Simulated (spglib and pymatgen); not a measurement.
Simulated powder pattern, Cu Kα, λ = 1.54184 Å (kinematic, ideal powder, no thermal factors, no anomalous dispersion; the 14 strongest lines at most, above 1 %, up to 2θ = 90°):

```
2θ (°)  I/Imax (%)
------  ----------
23.96           15
25.13           13
27.11          100
28.16           17
29.73           32
29.95           28
32.21           13
37.30           14
39.31          7.7
41.41           12
44.39           11
49.20           11
51.17           17
55.07          8.4
```

Task: Pick the candidate that matches the pattern.
(A) Ba9In4, I4/m (No. 87), a = b = 14.1722 Å, c = 6.0110 Å, α = β = γ = 90.00°
(B) InP, F-43m (No. 216), a = b = c = 5.9039 Å, α = β = γ = 90.00°
(C) BaIn2, Imma (No. 74), a = 5.2940 Å, b = 8.6324 Å, c = 8.6327 Å, α = β = γ = 90.00°
(D) InBi, P4/nmm, origin choice 1 (No. 129), a = b = 4.9108 Å, c = 5.2223 Å, α = β = γ = 90.00°

Result: A, Ba9In4, I4/m (No. 87), a = b = 14.1722 Å, c = 6.0110 Å, α = β = γ = 90.00°

Other candidates: InP, DFT-relaxed, Materials Project mp-20351; InBi, DFT-relaxed, Materials Project mp-23313; BaIn2, DFT-relaxed, Materials Project mp-22141.

Coordinates from mp-1105101 of the Materials Project (computed, not measured). Worked out with spglib and pymatgen to 0.01 Å.
